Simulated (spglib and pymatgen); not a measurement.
**Mg$_{2}$GeSe$_{4}$: a form to analyse**

Mg₂GeSe₄: orthorhombic, a = 13.4995 Å, b = 7.8545 Å, c = 6.3380 Å, α = 90.00°, β = 90.00°, γ = 90.00°.

Task: Give the spacings of the planes (1 -2 3) and (3 -1 3) and the angle between them.

Result: d(1 -2 3) = 1.843 Å, d(3 -1 3) = 1.858 Å, angle between normals 20.8°; both lie in the zone [-3 6 5].

Task: Give the spacings of the planes (1 -2 3) and (302) and the angle between them.

Result: d(1 -2 3) = 1.843 Å, d(302) = 2.591 Å, angle between normals 37.6°; both lie in the zone [-4 7 6].

Task: Give the spacings of the planes (1 -2 1) and (232) and the angle between them.

Result: d(1 -2 1) = 3.241 Å, d(232) = 1.934 Å, angle between normals 103.2°; both lie in the zone [-1 0 1].

The structure is the DFT-relaxed one (GGA, GGA+U or r2SCAN) of Materials Project entry mp-1192564. By spglib and pymatgen, symprec 0.01 Å.
